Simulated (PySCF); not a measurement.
Gas-phase reaction: SiCl + 2 O + SiCl₃ ⇌ 2 SiOCl₂

Energies from PySCF (xtb for GFN2), thermal terms from the rigid-rotor harmonic-oscillator model, ideal gas at 1 bar. † marks an energy on the PBE0/def2-TZVP geometry and frequencies; other levels use their own. CCSD(T) freezes the core. Open shells (unrestricted): SiCl (multiplicity 2), O (multiplicity 3), SiCl₃ (multiplicity 2); the rest are closed-shell singlets. GFN2 has no spin-polarisation term. Spin-orbit splitting is ignored; it lowers the true energy and changes the entropy of SiCl, O. SiOCl₂: computed as isolated molecules; such fragments, hydroxides, amides, oligomers or adducts are transient or little studied in the gas. CCSD(T) isn't extrapolated to the basis-set limit.

CCSD(T)/def2-SVP† gives ΔH°(298 K) = -1072 kJ.

What do GFN2-xTB, PBE0/def2-SVP†, ωB97X-V/def2-TZVP† give?

GFN2-xTB: -2192 kJ; PBE0/def2-SVP†: -1119 kJ; ωB97X-V/def2-TZVP†: -1218 kJ. For scale, ΔH°(298 K) is -1072 kJ at this level, -1227 kJ at ωB97M-V/def2-TZVP†, and runs from -2192 to -594 kJ over the 20 levels computed.
